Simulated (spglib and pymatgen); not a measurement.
Space group Pnma (No. 62); a = 12.4852 Å, b = 4.8429 Å, c = 16.0979 Å, α = β = γ = 90.00°

| atom | site | symmetry | x | y | z |
|---|---|---|---|---|---|
| K | 4c | .m. | 0.4103 | 0.2500 | 0.4607 |
| Ca | 4c | .m. | 0.1002 | 0.2500 | 0.5774 |
| Ca | 4c | .m. | 0.1435 | 0.7500 | 0.2227 |
| Cd | 4c | .m. | 0.2016 | 0.7500 | 0.4270 |
| Cd | 4c | .m. | 0.3768 | 0.2500 | 0.2208 |
| Sb | 4c | .m. | 0.0816 | 0.2500 | 0.3754 |
| Sb | 4c | .m. | 0.1104 | 0.2500 | 0.8111 |
| Sb | 4c | .m. | 0.2096 | 0.2500 | 0.0931 |

### Question
Compute the powder pattern for Cu Kα radiation (λ = 1.54184 Å).

### Answer
Simulated powder pattern, Cu Kα, λ = 1.54184 Å (kinematic, ideal powder, no thermal factors, no anomalous dispersion; the 30 strongest lines at most, above 1 %, up to 2θ = 90°):

```json
[
 {"2θ (°)": "8.96", "d (Å)": "9.866", "I/Imax (%)": "27", "hkl": "(101)"},
 {"2θ (°)": "14.19", "d (Å)": "6.243", "I/Imax (%)": "15", "hkl": "(200)"},
 {"2θ (°)": "15.22", "d (Å)": "5.820", "I/Imax (%)": "18", "hkl": "(201)"},
 {"2θ (°)": "17.98", "d (Å)": "4.933", "I/Imax (%)": "15", "hkl": "(202)"},
 {"2θ (°)": "20.43", "d (Å)": "4.347", "I/Imax (%)": "70", "hkl": "(111)"},
 {"2θ (°)": "21.84", "d (Å)": "4.069", "I/Imax (%)": "78", "hkl": "(203)"},
 {"2θ (°)": "22.58", "d (Å)": "3.938", "I/Imax (%)": "29", "hkl": "(112)"},
 {"2θ (°)": "24.07", "d (Å)": "3.697", "I/Imax (%)": "31", "hkl": "(302)"},
 {"2θ (°)": "28.60", "d (Å)": "3.121", "I/Imax (%)": "28", "hkl": "(400)"},
 {"2θ (°)": "28.63", "d (Å)": "3.118", "I/Imax (%)": "16", "hkl": "(105)"},
 {"2θ (°)": "28.82", "d (Å)": "3.097", "I/Imax (%)": "84", "hkl": "(311)"},
 {"2θ (°)": "29.74", "d (Å)": "3.004", "I/Imax (%)": "100", "hkl": "(114)"},
 {"2θ (°)": "30.72", "d (Å)": "2.910", "I/Imax (%)": "31", "hkl": "(402)"},
 {"2θ (°)": "32.28", "d (Å)": "2.773", "I/Imax (%)": "78", "hkl": "(214)"},
 {"2θ (°)": "33.40", "d (Å)": "2.683", "I/Imax (%)": "15", "hkl": "(006)"},
 {"2θ (°)": "36.17", "d (Å)": "2.484", "I/Imax (%)": "68", "hkl": "(314)"},
 {"2θ (°)": "36.45", "d (Å)": "2.465", "I/Imax (%)": "14", "hkl": "(206)"},
 {"2θ (°)": "37.13", "d (Å)": "2.421", "I/Imax (%)": "90", "hkl": "(020)"},
 {"2θ (°)": "40.00", "d (Å)": "2.254", "I/Imax (%)": "85", "hkl": "(315)"},
 {"2θ (°)": "40.24", "d (Å)": "2.241", "I/Imax (%)": "14", "hkl": "(405)"},
 {"2θ (°)": "41.86", "d (Å)": "2.158", "I/Imax (%)": "14", "hkl": "(207)"},
 {"2θ (°)": "42.24", "d (Å)": "2.140", "I/Imax (%)": "63", "hkl": "(512)"},
 {"2θ (°)": "43.49", "d (Å)": "2.081", "I/Imax (%)": "31", "hkl": "(223)+(600)"},
 {"2θ (°)": "43.57", "d (Å)": "2.077", "I/Imax (%)": "14", "hkl": "(017)"},
 {"2θ (°)": "43.87", "d (Å)": "2.064", "I/Imax (%)": "21", "hkl": "(601)"},
 {"2θ (°)": "44.20", "d (Å)": "2.049", "I/Imax (%)": "31", "hkl": "(117)"},
 {"2θ (°)": "48.93", "d (Å)": "1.861", "I/Imax (%)": "17", "hkl": "(422)"},
 {"2θ (°)": "58.79", "d (Å)": "1.571", "I/Imax (%)": "17", "hkl": "(621)"},
 {"2θ (°)": "61.92", "d (Å)": "1.499", "I/Imax (%)": "14", "hkl": "(331)+(803)"},
 {"2θ (°)": "68.86", "d (Å)": "1.363", "I/Imax (%)": "16", "hkl": "(335)"}
]
```

The structure is the DFT-relaxed one (GGA, GGA+U or r2SCAN) of Materials Project entry mp-1200343. Worked out with spglib and pymatgen to 0.01 Å.
